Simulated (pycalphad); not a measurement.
CALPHAD calculation (pycalphad, COST 507 light-alloy database (1999)), 1 atm. These are 1990s assessments: newer ones move some temperatures and phases.

**Al-0.18Sn-4.98Zn (at.%): equilibrium cooling sequence**

```csv
T (K),phases above,phases below
913.4,liquid,fcc + liquid
473.6,fcc + liquid,bct (Sn) + fcc + liquid
473.5,bct (Sn) + fcc + liquid,bct (Sn) + fcc
457.1,bct (Sn) + fcc,bct (Sn) + fcc + hcp (Zn)
```

Changes were sought between steps of 25 K, so a narrower field can be missed.
